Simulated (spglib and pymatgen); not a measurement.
PmRh$_{3}$: a form to analyse

```
PmRh3
1.0
    5.88319     0.00000     0.00000
   -2.94160     5.09499     0.00000
    0.00000     0.00000     4.59006
Pm Rh
2 6
Direct
  0.66667   0.33333   0.25000
  0.33333   0.66667   0.75000
  0.30663   0.15332   0.75000
  0.69337   0.84668   0.25000
  0.15332   0.30663   0.25000
  0.84668   0.69337   0.75000
  0.84668   0.15332   0.75000
  0.15332   0.84668   0.25000
```

Question: Give the reciprocal lattice vectors (with 2π) and the volume of the Brillouin zone.

Answer: rows in 1/Å:
```
1.0680  0.6166  0.0000
0.0000  1.2332  0.0000
0.0000  0.0000  1.3689
```

Zone volume 1.803 Å⁻³.

Question: How many irreducible k-points remain of a Γ-centred 6×6×6 mesh, with time reversal?

Answer: 28 of 216.

Structure: Materials Project mp-1186636, relaxed with DFT. (spglib and pymatgen; tolerance 0.01 Å.)
